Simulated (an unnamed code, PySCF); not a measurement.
Bond stretch in PH (anion, charge -1), lowest doublet found (which spin is the ground state isn't settled by this scan).

Levels of theory: ROMP2 = unnamed code with MP2 on ROHF/aug-cc-pVDZ, frozen core; UKS-B3LYP/6-31G* = unrestricted B3LYP/6-31G*, spherical d run with PySCF; UCCSDT(Q) = CCSDT(Q) on UHF/aug-cc-pVDZ, frozen core run with the unnamed code; MRCISD+Q = FIC MRCISD+Q on CASSCF(7,5)/aug-cc-pVDZ, frozen core (unnamed code).

Energies are in kJ/mol, each relative to the lowest point of its own curve between 1.19 and 1.73 Å, where full CI is lowest.

```
R / Å  ROMP2  UKS-B3LYP/6-31G*  UCCSDT(Q)  MRCISD+Q
-----  -----  ----------------  ---------  --------
1.00   415.3             416.8      419.5     419.2
1.07   257.6             257.8      261.6     261.3
1.15   137.7             137.8      141.3     140.6
1.19    95.9              96.3       99.2      98.8
1.26    44.9              45.8       47.5      47.3
1.30    25.9              26.9       28.1      27.9
1.35    10.4              11.3       11.9      11.8
1.40     2.2               2.8        2.9       2.9
1.44     0.0               0.0        0.0       0.0
1.49     1.5               0.5        0.5       0.5
1.55     8.1               5.7        5.8       5.8
1.64    25.1              20.0       20.4      20.4
1.73    47.5              39.2       39.9      39.9
1.85    81.4              68.6       69.4      69.3
2.00   125.7             107.2      106.9     106.7
2.21   184.8             159.0      154.8     154.5
2.45   243.7             209.2      199.2     199.1
2.72   298.1             246.7      236.5     236.8
3.06   351.1             270.3      268.0     269.0
3.48   398.0             282.7      290.1         —
4.02       —             289.2      302.6         —
4.69       —             292.4      307.3         —
```

At the longest distance, 4.69 Å, UCCSDT(Q) lies highest above its minimum (307.3 kJ/mol) and UKS-B3LYP/6-31G* lowest (292.4 kJ/mol).

A dash means that the run gave no value there, or that the column was ended at a point which the program doubted or which failed a test of continuity chosen for this set; such a test can also cut sound points.

The T1 diagnostic of CCSD on the restricted reference of ROMP2 exceeds 0.045 at 2.45 to 4.02 Å. Where the anion isn't bound against loss of the electron, the finite basis alone holds it. The unrestricted determinant behind UKS-B3LYP/6-31G* is spin-contaminated at 2.45 to 4.69 Å (<S²> up to 1.8, against 0.75 for a pure doublet). The unrestricted determinant behind UCCSDT(Q) is spin-contaminated at 2.00 to 4.69 Å (<S²> up to 1.8, against 0.75 for a pure doublet).
